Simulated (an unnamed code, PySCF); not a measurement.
W(O)(S)(Cl)(SH) (ClHOS2W), SMILES [O]=[W](=[S])([SH])[Cl], multiplicity 1. Atoms are numbered in the order given.

```xyz
6

W      0.1650     0.0195    -0.0638
O      1.4303     0.4269    -1.1270
S      0.9865    -0.5670     1.8261
Cl    -1.2601     1.7888     0.2105
S     -0.8496    -1.8484    -1.0446
H     -1.4065    -2.3178     0.1001
```
Charge 0, spin multiplicity 1.

Geometry: B3LYP-D3(BJ)/def2-SVP. The multiplicity is an assumed one; no other spin state was optimised. The structure was generated by enumeration; whether it is a known compound was not checked. The def2 effective core potentials stand for the cores of W; spin–orbit coupling is left out. The values are those of a single conformer.

Two levels are set side by side: PBE-D3(BJ)/def2-SVP (unnamed code) and B3LYP-D3(BJ)/def2-SVP (unnamed code). Each level has its own optimised geometry; the coordinates shown are those of the second. Frequencies come from the Hessian of PySCF at each geometry. Differences are taken from unrounded values.

```json
[
 {"quantity": "mean bond length (Å)", "B3LYP-D3(BJ)": "1.966", "PBE-D3(BJ)": "1.971", "PBE-D3(BJ) minus B3LYP-D3(BJ)": "0.005"},
 {"quantity": "bond W1–O2 (Å)", "B3LYP-D3(BJ)": "1.702", "PBE-D3(BJ)": "1.713", "PBE-D3(BJ) minus B3LYP-D3(BJ)": "0.011"},
 {"quantity": "bond W1–S3 (Å)", "B3LYP-D3(BJ)": "2.143", "PBE-D3(BJ)": "2.151", "PBE-D3(BJ) minus B3LYP-D3(BJ)": "0.009"},
 {"quantity": "bond W1–Cl4 (Å)", "B3LYP-D3(BJ)": "2.288", "PBE-D3(BJ)": "2.286", "PBE-D3(BJ) minus B3LYP-D3(BJ)": "-0.002"},
 {"quantity": "bond W1–S5 (Å)", "B3LYP-D3(BJ)": "2.341", "PBE-D3(BJ)": "2.338", "PBE-D3(BJ) minus B3LYP-D3(BJ)": "-0.003"},
 {"quantity": "bond S5–H6 (Å)", "B3LYP-D3(BJ)": "1.357", "PBE-D3(BJ)": "1.367", "PBE-D3(BJ) minus B3LYP-D3(BJ)": "0.010"},
 {"quantity": "highest harmonic wavenumber (cm⁻¹)", "B3LYP-D3(BJ)": "2653", "PBE-D3(BJ)": "2595", "PBE-D3(BJ) minus B3LYP-D3(BJ)": "-58"},
 {"quantity": "mean harmonic wavenumber (cm⁻¹)", "B3LYP-D3(BJ)": "566", "PBE-D3(BJ)": "550", "PBE-D3(BJ) minus B3LYP-D3(BJ)": "-16"},
 {"quantity": "zero-point energy (kcal/mol)", "B3LYP-D3(BJ)": "9.71", "PBE-D3(BJ)": "9.44", "PBE-D3(BJ) minus B3LYP-D3(BJ)": "-0.27"}
]
```
